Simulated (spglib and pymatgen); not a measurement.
LiBi(PdO2)2 in P4/nmm

```cif
data_Bi2Li2O8Pd4
_chemical_formula_sum 'Li2 Bi2 Pd4 O8'
_space_group_name_H-M_alt 'P4/nmm :1'
_space_group_IT_number 129
_space_group_name_Hall 'P 4ab 2ab -1ab'
_cell_length_a 7.01742
_cell_length_b 7.01742
_cell_length_c 4.42655
_cell_angle_alpha 90.000
_cell_angle_beta 90.000
_cell_angle_gamma 90.000
loop_
_space_group_symop_operation_xyz
  'x, y, z'
  '-y+1/2, x+1/2, z'
  '-x, -y, z'
  'y+1/2, -x+1/2, z'
  'x+1/2, -y+1/2, -z'
  '-y, -x, -z'
  '-x+1/2, y+1/2, -z'
  'y, x, -z'
  '-x+1/2, -y+1/2, -z'
  'y, -x, -z'
  'x+1/2, y+1/2, -z'
  '-y, x, -z'
  '-x, y, z'
  'y+1/2, x+1/2, z'
  'x, -y, z'
  '-y+1/2, -x+1/2, z'
loop_
_atom_site_label
_atom_site_type_symbol
_atom_site_symmetry_multiplicity
_atom_site_Wyckoff_symbol
_atom_site_fract_x
_atom_site_fract_y
_atom_site_fract_z
_atom_site_occupancy
Li1 Li 2 b 0.50000 0.50000 0.50000 1
Bi1 Bi 2 c 0.50000 0.00000 0.49292 1
Pd1 Pd 4 d 0.25000 0.25000 0.00000 1
O1 O 8 i 0.00000 0.22630 0.23528 1
```

### Question
Describe the stacking of atomic layers parallel to (110) and the surface mesh of an ideal cut.

### Answer
Surface mesh 4.427 Å × 9.924 Å, angle 90.0°, area 43.93 Å². The stacking repeats (up to a lateral shift) every 4.962 Å. Layers (atoms within 0.1 Å grouped), per mesh:

```tsv
layer	height (Å)	atoms	formal charge	gap to next (Å)
1	0.00	Bi2 Pd2	+10	1.36
2	1.36	O4	-8	1.12
3	2.48	Li2 Pd2	+6	1.12
4	3.60	O4	-8	1.36
```

With formal charges Li +1, Bi +3, Pd +2, O -2: every repeat unit of whole layers carries a dipole, Tasker type III (polar); the ideal cut needs charge compensation.

Structure: Materials Project mp-559893, relaxed with DFT. By spglib and pymatgen, symprec 0.01 Å.
